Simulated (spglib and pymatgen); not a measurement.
# LiNbO3: one structure

```
CELL_PARAMETERS angstrom
      2.64243     1.52560     4.84596
     -2.64243     1.52560     4.84596
      0.00000    -3.05121     4.84596
ATOMIC_POSITIONS crystal
  Li 0.36219 0.36219 0.36219
  Li 0.63781 0.63781 0.63781
  Nb 0.14440 0.14440 0.14440
  Nb 0.85560 0.85560 0.85560
  O  0.21609 0.56216 0.95416
  O  0.78391 0.43784 0.04584
  O  0.56216 0.95416 0.21609
  O  0.43784 0.04584 0.78391
  O  0.95416 0.21609 0.56216
  O  0.04584 0.78391 0.43784
```

Problem. Give it as an XYZ file.

Solution. 
```xyz
10
Lattice="2.6424 1.5256 4.8460 -2.6424 1.5256 4.8460 0.0000 -3.0512 4.8460" Properties=species:S:1:pos:R:3 pbc="T T T"
Li     0.0000     0.0000     5.2655
Li     0.0000     0.0000     9.2724
Nb     0.0000     0.0000     2.0992
Nb     0.0000     0.0000    12.4387
O     -0.9145    -1.7240     8.3952
O      0.9145     1.7240     6.1427
O     -1.0358     1.6540     8.3952
O      1.0358    -1.6540     6.1427
O      1.9503     0.0701     8.3952
O     -1.9503    -0.0701     6.1427
```

Coordinates from mp-1078377 of the Materials Project (computed, not measured). Worked out with spglib and pymatgen to 0.01 Å.
